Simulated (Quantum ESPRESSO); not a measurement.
Quantum ESPRESSO 7.5, DFT, PBE, plane waves, PseudoDojo 0.5 standard norm-conserving PBE (local tails restored to the Coulomb form): fcc Al, atoms displaced (Al8), 8 atoms. Basis and mesh were picked for this test and aren't claimed converged.

| Item | Value |
|---|---|
| cell | 5.73, 5.73, 5.73 Å; 60, 60, 60° |
| distance to the nearest atom | 2.78 to 2.82 Å |
| task | scf |
| k mesh | 6×6×6 |
| ecutwfc | 40 Ry |
| ecutrho | 160 Ry |
| occupations | smearing |
| smearing | mv |
| degauss | 0.02 Ry |
| conv_thr | 8e-09 Ry |
| tprnfor | true |
| tstress | false |
| diagonalization | paro |
| k-point pools (-nk) | 32 |
| mixing_mode | plain (default) |
| mixing_beta | 0.7 (default) |
| mixing_ndim | 8 (default) |
| k-points computed | 112 |
| bands | 16 |
| electrons | 24 |
| G-vectors of the density | 30731 |
| FFT grid | 45×45×45 |

Hardware: Intel Xeon 6 (Granite Rapids), 96 cores on 1 socket, 2 hardware threads a core, 3 L3 cache groups, 3 NUMA nodes.

Run on 32 ranks, it takes 12 s from launch to exit:

```bash
OMP_NUM_THREADS=1 mpirun -np 32 pw.x -nk 32 -in pw.in
```

From its output:

```
     Parallel version (MPI & OpenMP), running on      32 processor cores
     Number of MPI processes:                32
     Threads/MPI process:                     1
     K-points division:     npool     =      32
     Subspace diagonalization in iterative solution of the eigenvalue problem:
     a serial algorithm will be used
     Using Slab Decomposition
     number of atoms/cell      =            8
     number of electrons       =        24.00
     number of Kohn-Sham states=           16
     kinetic-energy cutoff     =      40.0000  Ry
     charge density cutoff     =     160.0000  Ry
     scf convergence threshold =      8.0E-09
     mixing beta               =       0.7000
     number of iterations used =            8  plain     mixing
     No symmetry found
     number of k points=   112  Marzari-Vanderbilt smearing, width (Ry)=  0.0200
     Dense  grid:    30731 G-vectors     FFT dimensions: (  45,  45,  45)
     Estimated max dynamical RAM per process >      35.02 MB
     Estimated total dynamical RAM >     887.99 MB
...
     init_run     :      0.39s CPU      0.42s WALL (       1 calls)
     electrons    :     10.66s CPU     10.76s WALL (       1 calls)
     forces       :      0.14s CPU      0.15s WALL (       1 calls)

     Called by init_run:
     wfcinit      :      0.21s CPU      0.22s WALL (       1 calls)
     potinit      :      0.04s CPU      0.06s WALL (       1 calls)
     hinit0       :      0.13s CPU      0.14s WALL (       1 calls)

     Called by electrons:
     c_bands      :      9.93s CPU      9.99s WALL (       9 calls)
     sum_band     :      0.42s CPU      0.43s WALL (       9 calls)
     v_of_rho     :      0.22s CPU      0.26s WALL (       9 calls)
     mix_rho      :      0.02s CPU      0.02s WALL (       9 calls)

     Called by c_bands:
     init_us_2    :      0.25s CPU      0.26s WALL (      80 calls)
     paro_k       :      6.25s CPU      6.31s WALL (      36 calls)

     Called by paro_*:
     h_psi        :      5.37s CPU      5.40s WALL (     799 calls)
     g_psi        :      0.07s CPU      0.08s WALL (     938 calls)

     Called by h_psi:
     h_psi:calbec :      0.93s CPU      0.93s WALL (     799 calls)
     vloc_psi     :      3.67s CPU      3.70s WALL (     799 calls)
     add_vuspsi   :      0.74s CPU      0.74s WALL (     799 calls)

     General routines
     calbec       :      0.96s CPU      0.97s WALL (     815 calls)
     fft          :      0.15s CPU      0.15s WALL (     101 calls)
     ffts         :      0.01s CPU      0.01s WALL (       9 calls)
     fftw         :      3.30s CPU      3.32s WALL (    8816 calls)

     Parallel routines

     PWSCF        :     11.24s CPU     11.38s WALL
```

Each time is the median wall time of two to five repeats, run one at a time on the otherwise empty machine; start-up is included. Processes are pinned to neighbouring cores unless said otherwise. Build: conda-forge: Open MPI 5.0, OpenMP, OpenBLAS 0.3.34 (pthreads), FFTW, ScaLAPACK, ELPA. Other compilers and libraries give other times. Scratch files lie in a memory file system.

Task: What holds this run back, and which change relieves it on the same cores with the result kept within 1.0 meV/atom in energy, 10 meV/Å in forces (largest component)?

Result: The largest part is the rest of the band solver (c_bands and wfcinit less FFTs, projectors and diagonalisation: overlaps, rotations, waiting), 40 % of the time. One change that relieves it (others may too): going from diagonalization = paro, diago_rmm_ndim = 4 (default) to diagonalization = rmm-davidson, diago_rmm_ndim = 2, one of the fastest among the values tried that keep the result: 12 s to 4.7 s (2.6× as fast). The largest move is in the rest of the band solver (c_bands and wfcinit less FFTs, projectors and diagonalisation: overlaps, rotations, waiting): 4.8 s to 1.0 s. These two results differ by: energy under 0.001 meV/atom, forces (largest component) 0.054 meV/Å. Others tried: diagonalization = david (default), diago_rmm_ndim = 4 (default), diago_david_ndim = 4 (4.8 s); diagonalization = david (default), diago_rmm_ndim = 4 (default), diago_david_ndim = 3 (4.9 s); diagonalization = rmm-davidson, diago_rmm_ndim = 4 (default) (5.5 s); diagonalization = rmm-davidson, diago_rmm_ndim = 6 (5.7 s); diagonalization = david (default), diago_rmm_ndim = 4 (default), diago_thr_init = 1e-05 (5.7 s); diagonalization = rmm-davidson, diago_rmm_ndim = 4 (default), diago_rmm_conv = true (5.7 s); diagonalization = david (default), diago_rmm_ndim = 4 (default) (5.9 s); diagonalization = david (default), diago_rmm_ndim = 4 (default), diago_full_acc = true (5.9 s); diagonalization = rmm-paro, diago_rmm_ndim = 4 (default) (7.8 s); diagonalization = cg, diago_rmm_ndim = 4 (default), diago_cg_maxiter = 5 (9.9 s); diagonalization = cg, diago_rmm_ndim = 4 (default) (10.0 s).
